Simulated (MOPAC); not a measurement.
Job for MOPAC: PM6 on C2H8BN (SMILES BN(C)C), a point of a torsion scan.

```
PM6 1SCF PRECISE CHARGE=0 THREADS=1
C2H8BN

B     -0.79966344 1     1.27675289 1     0.53804078 1
N     -0.10322595 1     0.25562244 1    -0.11377799 1
C     -0.42742670 1    -1.14392181 1     0.02575308 1
C      0.49053055 1     0.50407707 1    -1.41595116 1
H     -1.32483036 1     2.14258833 1    -0.05398822 1
H     -1.15873661 1     1.05012291 1     1.63592505 1
H     -1.17261449 1    -1.43469482 1    -0.72215133 1
H     -0.83755903 1    -1.33219589 1     1.01581997 1
H      0.46207406 1    -1.76745800 1    -0.11377995 1
H      0.65328832 1     1.56973826 1    -1.55137524 1
H      1.45448229 1    -0.00943698 1    -1.48593014 1
H     -0.14759632 1     0.13747055 1    -2.22884565 1
```

Output:

```
*******************************************************************************
 **                                                                           **
 **                              MOPAC v23.2.5                                **
 **                                                                           **
 *******************************************************************************
 ** MOPAC's Digital Object Identifier: https://doi.org/10.5281/zenodo.6511958 **
 **                                                                           **
 ** Please cite the open-source release paper for use of this MOPAC version:  **
 ** J. E. Moussa and J. J. P. Stewart (2026)                                  **
 ** MOPAC: An open-source semiempirical molecular orbital program             **
 ** J. Open Source Softw., 11(119), 8025, https://doi.org/10.21105/joss.08025 **
 *******************************************************************************

                              PM6 CALCULATION RESULTS

 *******************************************************************************
 *  PM6        - The PM6 Hamiltonian to be used
 *
 *
 *
 *                 CHARGE ON SYSTEM = 0
 *
 *
 *
 *  PRECISE    - TIGHTER CRITERIA TO BE USED
 *  1SCF       - DO 1 SCF AND THEN STOP
 *  THREADS=1  - MULTI-THREADING NOT USED
 *  T=         - A TIME OF 172800.0 SECONDS REQUESTED
 *  DUMP=N     - RESTART FILE WRITTEN EVERY 7200.0 SECONDS REQUESTED
 *******************************************************************************
PM6 1SCF PRECISE CHARGE=0 THREADS=1
 C2H8BN

   ATOM   CHEMICAL          X               Y               Z
  NUMBER   SYMBOL      (ANGSTROMS)     (ANGSTROMS)     (ANGSTROMS)

     1       B         -0.79966344  *   1.27675289  *   0.53804078  *
     2       N         -0.10322595  *   0.25562244  *  -0.11377799  *
     3       C         -0.42742670  *  -1.14392181  *   0.02575308  *
     4       C          0.49053055  *   0.50407707  *  -1.41595116  *
     5       H         -1.32483036  *   2.14258833  *  -0.05398822  *
     6       H         -1.15873661  *   1.05012291  *   1.63592505  *
     7       H         -1.17261449  *  -1.43469482  *  -0.72215133  *
     8       H         -0.83755903  *  -1.33219589  *   1.01581997  *
     9       H          0.46207406  *  -1.76745800  *  -0.11377995  *
    10       H          0.65328832  *   1.56973826  *  -1.55137524  *
    11       H          1.45448229  *  -0.00943698  *  -1.48593014  *
    12       H         -0.14759632  *   0.13747055  *  -2.22884565  *



          CARTESIAN COORDINATES

    NO.       ATOM           X           Y           Z

     1         B         -0.7997      1.2768      0.5380
     2         N         -0.1032      0.2556     -0.1138
     3         C         -0.4274     -1.1439      0.0258
     4         C          0.4905      0.5041     -1.4160
     5         H         -1.3248      2.1426     -0.0540
     6         H         -1.1587      1.0501      1.6359
     7         H         -1.1726     -1.4347     -0.7222
     8         H         -0.8376     -1.3322      1.0158
     9         H          0.4621     -1.7675     -0.1138
    10         H          0.6533      1.5697     -1.5514
    11         H          1.4545     -0.0094     -1.4859
    12         H         -0.1476      0.1375     -2.2288

 General Reference for PM6:
 "Optimization of Parameters for Semiempirical Methods V: Modification of NDDO Approximations
 and Application to 70 Elements", J. J. P. Stewart, J. Mol. Mod., 13, 1173-1213 (2007)
 URL: https://link.springer.com/article/10.1007/s00894-007-0233-4

           Empirical Formula: C2 H8 N B  =    12 atoms



      MOLECULAR POINT GROUP   :   C1


      RHF CALCULATION, NO. OF DOUBLY OCCUPIED LEVELS = 12


 -------------------------------------------------------------------------------
 PM6 1SCF PRECISE CHARGE=0 THREADS=1
 C2H8BN



     1SCF WAS SPECIFIED, SO BFGS WAS NOT USED
     SCF FIELD WAS ACHIEVED


                              PM6 CALCULATION
                                                       MOPAC v23.2.5 Linux




          FINAL HEAT OF FORMATION =         -4.30070 KCAL/MOL =     -17.99414 KJ/MOL


          COSMO AREA              =        110.85 SQUARE ANGSTROMS
          COSMO VOLUME            =         96.77 CUBIC ANGSTROMS

          IONIZATION POTENTIAL    =          9.104809 EV
          HOMO LUMO ENERGIES (EV) =         -9.105  0.818
          NO. OF FILLED LEVELS    =         12
          MOLECULAR WEIGHT        =         56.9019         POINT GROUP:  C1

          MOLECULAR DIMENSIONS (Angstroms)

            Atom       Atom       Distance
            H     9    H     5     4.29943
            H     6    H    12     3.88477
            H    11    H     7     2.84622


          SCF CALCULATIONS        =          1





   ATOM   CHEMICAL          X               Y               Z
  NUMBER   SYMBOL      (ANGSTROMS)     (ANGSTROMS)     (ANGSTROMS)

     1       B         -0.79966344  *   1.27675289  *   0.53804078  *
     2       N         -0.10322595  *   0.25562244  *  -0.11377799  *
     3       C         -0.42742670  *  -1.14392181  *   0.02575308  *
     4       C          0.49053055  *   0.50407707  *  -1.41595116  *
     5       H         -1.32483036  *   2.14258833  *  -0.05398822  *
     6       H         -1.15873661  *   1.05012291  *   1.63592505  *
     7       H         -1.17261449  *  -1.43469482  *  -0.72215133  *
     8       H         -0.83755903  *  -1.33219589  *   1.01581997  *
     9       H          0.46207406  *  -1.76745800  *  -0.11377995  *
    10       H          0.65328832  *   1.56973826  *  -1.55137524  *
    11       H          1.45448229  *  -0.00943698  *  -1.48593014  *
    12       H         -0.14759632  *   0.13747055  *  -2.22884565  *

                             CARTESIAN COORDINATES

   1    B       -0.799663440     1.276752890     0.538040780
   2    N       -0.103225950     0.255622440    -0.113777990
   3    C       -0.427426700    -1.143921810     0.025753080
   4    C        0.490530550     0.504077070    -1.415951160
   5    H       -1.324830360     2.142588330    -0.053988220
   6    H       -1.158736610     1.050122910     1.635925050
   7    H       -1.172614490    -1.434694820    -0.722151330
   8    H       -0.837559030    -1.332195890     1.015819970
   9    H        0.462074060    -1.767458000    -0.113779950
  10    H        0.653288320     1.569738260    -1.551375240
  11    H        1.454482290    -0.009436980    -1.485930140
  12    H       -0.147596320     0.137470550    -2.228845650


           Empirical Formula: C2 H8 N B  =    12 atoms



      MOLECULAR POINT GROUP   :   C1


                  EIGENVALUES
 -31.63027 -25.45092 -23.10255 -18.33530 -16.16708 -16.00816 -14.67986 -13.73669
 -13.01510 -12.77680 -11.06123  -9.10481   0.81776   2.43177   4.08798   4.53523
   5.19791   5.27905   5.41666   5.53888   5.91517   6.19592   6.21665   6.69868


              NET ATOMIC CHARGES AND DIPOLE CONTRIBUTIONS

  ATOM NO.   TYPE          CHARGE      No. of ELECS.   s-Pop       p-Pop
    1          B          -0.215497        3.2155     1.10458     2.11092
    2          N          -0.161861        5.1619     1.45691     3.70495
    3          C          -0.313277        4.3133     1.07951     3.23377
    4          C          -0.354535        4.3545     1.08455     3.26999
    5          H           0.076444        0.9236     0.92356
    6          H           0.060953        0.9390     0.93905
    7          H           0.142947        0.8571     0.85705
    8          H           0.161927        0.8381     0.83807
    9          H           0.149257        0.8507     0.85074
   10          H           0.161445        0.8386     0.83856
   11          H           0.150237        0.8498     0.84976
   12          H           0.141959        0.8580     0.85804
 DIPOLE           X         Y         Z       TOTAL
 POINT-CHG.     0.220    -1.547    -1.219     1.982
 HYBRID         0.295    -0.261    -0.357     0.532
 SUM            0.515    -1.809    -1.577     2.454


          ATOMIC ORBITAL ELECTRON POPULATIONS

     Atom    s        px        py        pz
    1  B   1.10458   0.46768   0.75863   0.88460
    2  N   1.45691   1.45471   1.06797   1.18226
    3  C   1.07951   1.14585   0.91794   1.16997
    4  C   1.08455   1.12251   1.16923   0.97825
    5  H   0.92356
    6  H   0.93905
    7  H   0.85705
    8  H   0.83807
    9  H   0.85074
   10  H   0.83856
   11  H   0.84976
   12  H   0.85804

 **********************
 *                    *
 * JOB ENDED NORMALLY *
 *                    *
 **********************




 == MOPAC DONE ==
```

The run finished.

Cost: roughly 0.05 core-seconds.
